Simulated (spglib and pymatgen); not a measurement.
The cell below is in an arbitrary setting: basis, origin, orientation and order of atoms are not standard.

```xyz
22
Lattice="-3.5783 4.7341 -8.2335 6.0636 -1.2353 0.1119 -7.1264 -4.2241 -2.7890" Properties=species:S:1:pos:R:3 pbc="T T T"
F     -2.2275    -1.3428    -4.9759
F      3.5679    -1.2203    -0.4105
F     -5.7758    -0.9010    -8.5032
F     -4.6508    -3.2485    -4.1626
F     -3.2429     0.8280    -9.9702
F     -1.7673     1.0211    -3.8167
F     -3.1283     1.2118    -6.7466
F     -3.0982    -3.0805    -2.0403
F      0.8601     0.5984    -4.0148
F     -5.6611    -0.5171    -5.2795
F     -0.6749    -1.1748    -2.8536
F     -8.1301    -0.2111    -8.9754
F     -2.6378     3.9365    -8.4459
F     -0.7739     0.5219    -6.2743
H     -2.1818     0.9789    -6.6474
H     -6.7223    -0.6681    -8.6023
K     -1.3834    -3.9077    -4.1154
K     -4.8547     2.3509    -8.3842
K      2.1213    -1.7509    -2.7889
K     -4.0493    -2.0401    -6.8656
Ti    -0.6680    -0.3404    -4.5580
Ti    -4.6577    -4.0829    -2.4582
```

Question: Find the space group, the conventional cell and the occupied Wyckoff positions.

Answer: Monoclinic, point group 2/m, Pearson symbol mP22; the primitive cell holds 22 atoms. Sites, in one of the equivalent choices of origin:

Space group P2₁/m (No. 11); a = 6.189 Å, b = 6.173 Å, c = 9.186 Å, α = γ = 90.00°, β = 99.97°

```json
[
 {"atom": "K", "site": "2e", "symmetry": "m", "x": "0.2435", "y": "0.2500", "z": "0.9959"},
 {"atom": "K", "site": "2e", "symmetry": "m", "x": "0.8187", "y": "0.2500", "z": "0.3266"},
 {"atom": "Ti", "site": "2e", "symmetry": "m", "x": "0.3027", "y": "0.7500", "z": "0.2144"},
 {"atom": "H", "site": "2e", "symmetry": "m", "x": "0.3442", "y": "0.2500", "z": "0.5332"},
 {"atom": "F", "site": "2e", "symmetry": "m", "x": "0.1840", "y": "0.2500", "z": "0.5232"},
 {"atom": "F", "site": "2e", "symmetry": "m", "x": "0.5938", "y": "0.2500", "z": "0.5757"},
 {"atom": "F", "site": "4f", "symmetry": "1", "x": "0.0913", "y": "0.5347", "z": "0.2214"},
 {"atom": "F", "site": "2e", "symmetry": "m", "x": "0.2183", "y": "0.7500", "z": "0.0057"},
 {"atom": "F", "site": "4f", "symmetry": "1", "x": "0.5126", "y": "0.5335", "z": "0.1916"}
]
```

The structure is the DFT-relaxed one (GGA, GGA+U or r2SCAN) of Materials Project entry mp-1191204. Worked out with spglib and pymatgen to 0.01 Å.
